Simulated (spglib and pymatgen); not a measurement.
```
CELL_PARAMETERS angstrom
      4.13955     0.00000     0.00000
      0.00000     4.14356     5.86367
      0.00000    -4.14356     5.86367
ATOMIC_POSITIONS crystal
  Zn 0.00000 0.99982 0.99982
  Zn 0.50000 0.99909 0.50065
  Zn 0.50000 0.50065 0.99909
  Cd 0.00000 0.50114 0.50114
  Se 0.50000 0.36324 0.36324
  Se 0.00000 0.36982 0.89146
  Se 0.00000 0.89146 0.36982
  Se 0.50000 0.87477 0.87477
```

Problem. Give the reciprocal lattice vectors (with 2π) and the volume of the Brillouin zone.

Solution. rows in 1/Å:
```
 1.5178   0.0000   0.0000
 0.0000   0.7582   0.5358
 0.0000  -0.7582   0.5358
```

Zone volume 1.233 Å⁻³.

Problem. How many irreducible k-points remain of a Γ-centred 8×5×5 mesh, with time reversal?

Solution. 45 of 200.

Structure: Materials Project mp-1215531, relaxed with DFT. Worked out with spglib and pymatgen to 0.01 Å.
